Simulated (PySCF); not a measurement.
Gas-phase reaction: 4 SnHCl + SnCl₄ → SnH₄ + 4 SnCl₂

Computed with PySCF and rigid-rotor harmonic-oscillator thermochemistry at 1 bar. † marks an energy on the PBE0/def2-TZVP geometry and frequencies. MP2 and CCSD(T) freeze the core. All species are closed-shell singlets. Sn: scalar-relativistic def2 core potential, no spin-orbit coupling. SnHCl: computed as isolated molecules; such fragments, hydroxides, amides, oligomers or adducts are transient or little studied in the gas. MP2 isn't extrapolated to the basis-set limit. CCSD(T) isn't extrapolated to the basis-set limit.

ωB97X-V/def2-TZVP† gives ΔH°(298 K) = -272 kJ.

Question: What do r2SCAN/def2-TZVP†, MP2/def2-TZVPP†, CCSD(T)/def2-TZVPP† give?

Answer: r2SCAN/def2-TZVP†: -295 kJ; MP2/def2-TZVPP†: -289 kJ; CCSD(T)/def2-TZVPP†: -267 kJ. For scale, ΔH°(298 K) is -272 kJ at this level, -273 kJ at ωB97M-V/def2-TZVP†, and runs from -313 to -243 kJ over the 18 levels computed.
